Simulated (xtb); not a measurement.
xtb was given this input:
```
$ xtb mol.xyz --gfn 2 --chrg 1 --gbsa methanol --json

# file mol.xyz
23

C      1.61775775     2.04763322    -0.00130895
C      1.76509846     0.59144349     0.13791622
C      3.13143547     0.07015454     0.31152454
Te     0.26328556    -0.77052176     0.07633651
C     -1.69718349     0.35094050    -0.18245205
C     -1.63320134     1.22684012    -1.41776320
C     -2.68121522    -0.79447600    -0.36754900
C     -1.99422934     1.13310199     1.08174803
H      0.67737352     2.41867883     0.39960791
H      1.63951672     2.30553970    -1.06512202
H      2.44980555     2.57348427     0.46520998
H      3.79642204     0.48974127    -0.44721595
H      3.53078659     0.40921877     1.27220879
H      3.18104701    -1.01799004     0.28037633
H     -1.33898655     0.65510504    -2.29657466
H     -0.95489552     2.06702374    -1.29500668
H     -2.62698673     1.63184551    -1.60593413
H     -2.68701596    -1.46035209     0.49632319
H     -3.68616737    -0.39040142    -0.48094845
H     -2.45266194    -1.37563467    -1.26138106
H     -2.97675157     1.59352183     0.98409765
H     -2.01787836     0.48292223     1.95468922
H     -1.27523044     1.93060152     1.25747789
```

### Question
Give the HOMO-LUMO gap at the level GFN2-xTB with GBSA(methanol) run with xtb.

### Answer
2.39 eV

### Question
Predict the total energy from GFN2-xTB with GBSA(methanol).

### Answer
-25.345790 Ha

### Question
What is the computed partial charges in atom order (GFN2-xTB with GBSA(methanol))?

### Answer
C1 -0.16, C2 0.09, C3 -0.16, Te4 0.14, C5 0.06, C6 -0.14, C7 -0.12, C8 -0.13, H9 0.12, H10 0.16, H11 0.12, H12 0.15, H13 0.15, H14 0.10, H15 0.07, H16 0.08, H17 0.07, H18 0.06, H19 0.07, H20 0.06, H21 0.07, H22 0.06, H23 0.07
